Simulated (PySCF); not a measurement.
Gas-phase reaction: AlH + Cl₂ → AlCl + HCl

Method: PySCF energies plus ideal-gas RRHO corrections (1 bar). 'Table' is the NASA 1993 thermochemical table (part measured, part estimated). After a fit of one offset per element over all species, the range-separated, M06-2X, PBE0/def2-QZVP and CCSD(T)/def2-TZVPP enthalpies, where run, lie to one side of the table for AlH (-36 kJ/mol), AlCl (-22 kJ/mol): a fault of the table's entry, another state or a shared error of the levels is possible; this was not checked at source. † marks an energy on the PBE0/def2-TZVP geometry and frequencies; other levels use their own. MP2 and CCSD(T) freeze the core. All species are closed-shell singlets. B3LYP is the form with VWN-RPA correlation. MP2 isn't extrapolated to the basis-set limit. CCSD(T) isn't extrapolated to the basis-set limit. The table's entry may be an old estimate for AlH, AlCl (not checked at source).

```csv
level,"ΔH°(298 K), kJ"
table,-403.2
B3LYP/def2-TZVP†,[?]
CCSD(T)/def2-TZVPP†,-397.0
MP2/def2-TZVPP†,[?]
PBE0/def2-TZVP,[?]
LDA/def2-TZVP†,-385.6
ωB97X-V/def2-TZVP†,-389.7
```

### Question
What belongs in the gaps?

### Answer

- B3LYP/def2-TZVP†, ΔH°(298 K), kJ: -383.9
- MP2/def2-TZVPP†, ΔH°(298 K), kJ: -414.8
- PBE0/def2-TZVP, ΔH°(298 K), kJ: -389.1
